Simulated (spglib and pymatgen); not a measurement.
Space group I4/mmm (No. 139); a = 3.8695 Å, b = 3.8695 Å, c = 9.8064 Å, α = 90.00°, β = 90.00°, γ = 90.00°

| atom | site | symmetry | x | y | z |
|---|---|---|---|---|---|
| Ho | 2a | 4/mmm | 0.0000 | 0.0000 | 0.0000 |
| Fe | 4d | -4m2 | 0.0000 | 0.5000 | 0.2500 |
| Si | 4e | 4mm | 0.0000 | 0.0000 | 0.3722 |

Question: Describe the stacking of atomic layers parallel to (001) and the surface mesh of an ideal cut.

Answer: Surface mesh 3.870 Å × 3.870 Å, angle 90.0°, area 14.97 Å². The stacking repeats (up to a lateral shift) every 4.903 Å. Layers (atoms within 0.1 Å grouped), per mesh:

```
layer  height (Å)  atoms  gap to next (Å)
-----  ----------  -----  ---------------
1            0.00     Si             1.20
2            1.20    Fe2             1.20
3            2.40     Si             1.25
4            3.65     Ho             1.25
```

Coordinates from mp-3191 of the Materials Project (computed, not measured). (spglib and pymatgen; tolerance 0.01 Å.)
